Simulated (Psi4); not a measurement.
HCl2Ge, charge +1, singlet, geometry from GFN2-xTB (a state made from the parent by changing its charge). Base run: HF/def2-SVP (Psi4 1.11).

Psi4 was given this input:
```
memory 2 GB

molecule {
1 1
Cl   -0.52926853   -1.75353596    0.00950128
Ge    0.51023595    0.00349385    0.01673165
Cl   -0.55166456    1.74622465   -0.03833428
H     2.04831220    0.01248926   -0.04525172
}

set {
  basis def2-svp
}

energy('scf')
print_variables()
```

Variants of this job, named by their change:

```tsv
change	basis functions	E (Eh)
base	73	-2994.16235
basis = cc-pVTZ-DK; relativity = spin-free X2C (with scf_type pk)	125	-3019.31856
basis = cc-pVTZ-DK; relativity = none (with scf_type pk)	125	-2980.92417
basis = cc-pVDZ-DK; relativity = spin-free X2C (with scf_type pk)	68	-3019.17622
basis = cc-pVDZ-DK; relativity = none (with scf_type pk)	68	-2982.05593
```

Totals shift with the method and basis; they matter in differences.

Basis sets contracted for a relativistic Hamiltonian are a mismatch without it, so the rows without relativity aren't non-relativistic limits. No row has spin-orbit coupling; sets with core potentials leave out the core electrons.
